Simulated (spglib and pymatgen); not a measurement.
```cif
data_Ag6Ga16Ho6
_chemical_formula_sum 'Ho6 Ga16 Ag6'
_space_group_name_H-M_alt 'Immm'
_space_group_IT_number 71
_space_group_name_Hall '-I 2 2'
_cell_length_a 4.37202
_cell_length_b 9.54003
_cell_length_c 12.85297
_cell_angle_alpha 90.000
_cell_angle_beta 90.000
_cell_angle_gamma 90.000
loop_
_space_group_symop_operation_xyz
  'x, y, z'
  '-x, -y, -z'
  '-x, -y, z'
  'x, y, -z'
  'x, -y, -z'
  '-x, y, z'
  '-x, y, -z'
  'x, -y, z'
  'x+1/2, y+1/2, z+1/2'
  '-x+1/2, -y+1/2, -z+1/2'
  '-x+1/2, -y+1/2, z+1/2'
  'x+1/2, y+1/2, -z+1/2'
  'x+1/2, -y+1/2, -z+1/2'
  '-x+1/2, y+1/2, z+1/2'
  '-x+1/2, y+1/2, -z+1/2'
  'x+1/2, -y+1/2, z+1/2'
loop_
_atom_site_label
_atom_site_type_symbol
_atom_site_symmetry_multiplicity
_atom_site_Wyckoff_symbol
_atom_site_fract_x
_atom_site_fract_y
_atom_site_fract_z
_atom_site_occupancy
Ho1 Ho 2 c 0.00000 0.00000 0.50000 1
Ho2 Ho 4 i 0.00000 0.00000 0.20420 1
Ga1 Ga 8 l 0.00000 0.28076 0.35769 1
Ga2 Ga 8 l 0.00000 0.36910 0.15741 1
Ag1 Ag 2 b 0.50000 0.00000 0.00000 1
Ag2 Ag 4 g 0.00000 0.18870 0.00000 1
```

**Question.** How many optical modes are there at Γ, of which symmetry, and which show in IR and Raman spectra?

**Answer.** Point group mmm, 14 atoms in the primitive cell, 42 modes. Γ = 6Ag + 3B1g + 3B2g + 6B3g + 2Au + 8B1u + 8B2u + 6B3u. Acoustic: B1u + B2u + B3u. IR active: 7B1u + 7B2u + 5B3u. Raman active: 6Ag + 3B1g + 3B2g + 6B3g. Silent: 2Au. (Labels as in phonopy's character tables, standard setting.)

**Question.** Which tensor components does the point group allow?

**Answer.** 
```
Quantity                                                                                Value
------------------------  -------------------------------------------------------------------
Point group                                                                               mmm
Centre of inversion                                                                       yes
Chiral (Sohncke) group                                                                     no
Spontaneous polarisation                                                            forbidden
Dielectric tensor                                       3 independent; non-zero ε11, ε22, ε33
Piezoelectric tensor                                                                 all zero
Elastic tensor            9 independent; non-zero C11, C12, C13, C22, C23, C33, C44, C55, C66
```

(Cartesian frame: a along x, b in the xy plane; Voigt indices.)

The structure is the DFT-relaxed one (GGA, GGA+U or r2SCAN) of Materials Project entry mp-1104230. Analysis: spglib and pymatgen, 0.01 Å.
